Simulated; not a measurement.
samarium atom (Sm), septet (core potentials on Sm); the program with SVWN5/def2-SVP.

The input:
Input for the program:
```yaml
crystal:
  periodic: [false, false, false]
  atoms:
    - {symbol: Sm, position_ang: [0.00000000, 0.00000000, 0.00000000]}
basis:
  gaussian:
    orbitals: def2-SVP
hamiltonian:
  xc: {name: SVWN5}
magnetization: {spin_polarized: true, initial_magnetization: 6}
```

What does the program print? Leave out banner, timings and long lists.


```
Functional definition: SVWN5
basis functions trapped inside cores are left out: 1
670 factors; their error is unknown
mean field evaluation 1: about -17874.5908 eV, gradient 8.4e1 eV
mean field evaluation 2: about -17432.5354 eV, gradient 3.8e2 eV
mean field evaluation 4: about -17520.8527 eV, gradient 3.0e2 eV
mean field evaluation 8: about -17880.1553 eV, gradient 5.0e1 eV
mean field evaluation 16: about -17888.1698 eV, gradient 4.3e-1 eV
mean field evaluation 32: about -17874.5908 eV, gradient 8.4e1 eV
mean field evaluation 64: about -17888.0261 eV, gradient 1.0e1 eV
mean field evaluation 96: about -17885.6085 eV, gradient 7.0e0 eV
mean field evaluation 128: about -17888.0172 eV, gradient 7.2e-2 eV
mean field evaluation 160: about -17888.1946 eV, gradient 4.0e-2 eV
mean field -17888.19476543 eV, -657.3790325756 hartree, gradient 1.7e-6 eV, S^2 12.005871; 7 other end points of the search recorded, 0 dependent functions left out
reference -17888.19479162 eV, -657.3790335380 hartree; 20, 14 occupied and 57, 63 virtual orbitals, 670 factors
Total energy: -17888.19479162 eV, -657.3790335380 hartree
```
